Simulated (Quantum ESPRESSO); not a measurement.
Cs2LiBiBr6, space group Fm-3m (No. 225):

```
CELL_PARAMETERS angstrom
      0.00000     5.67284     5.67284
      5.67284     0.00000     5.67284
      5.67284     5.67284     0.00000
ATOMIC_POSITIONS crystal
  Cs 0.75000 0.75000 0.75000
  Cs 0.25000 0.25000 0.25000
  Li 0.50000 0.50000 0.50000
  Bi 0.00000 0.00000 0.00000
  Br 0.74635 0.25365 0.25365
  Br 0.25365 0.74635 0.74635
  Br 0.25365 0.74635 0.25365
  Br 0.74635 0.25365 0.74635
  Br 0.25365 0.25365 0.74635
  Br 0.74635 0.74635 0.25365
```
The cell comes from the Materials Project (a computed structure). It is Cs2LiBiBr6 in Fm-3m; whether this form has been observed was not checked. Stability against distortions was not tested.

```json
[
 {"site": "Cs", "Wyckoff letter": "c", "site symmetry": "-43m"},
 {"site": "Li", "Wyckoff letter": "b", "site symmetry": "m-3m"},
 {"site": "Bi", "Wyckoff letter": "a", "site symmetry": "m-3m"},
 {"site": "Br", "Wyckoff letter": "e", "site symmetry": "4mm"}
]
```

Cores are frozen. Against all-electron runs on small test molecules, this scheme's |Vzz| missed by −5 % on Br.

### Question
Where does symmetry force the field gradient to vanish or to be axial, and what does a PBE PAW density (pw.x of a modified build of Quantum ESPRESSO, JTH datasets) with the all-electron reconstruction of Petrilli and co-workers give?

### Answer
```json
[
 {"site": "Cs", "by symmetry": "vanishes (cubic site)", "Vzz (a.u.)": "0", "η_Q": "–"},
 {"site": "Li", "by symmetry": "vanishes (cubic site)", "Vzz (a.u.)": "0", "η_Q": "–"},
 {"site": "Bi", "by symmetry": "vanishes (cubic site)", "Vzz (a.u.)": "0", "η_Q": "–"},
 {"site": "Br", "by symmetry": "axial, η = 0 (an axis of order 3 or more)", "Vzz (a.u.)": "2.504", "η_Q": "0.00"}
]
```
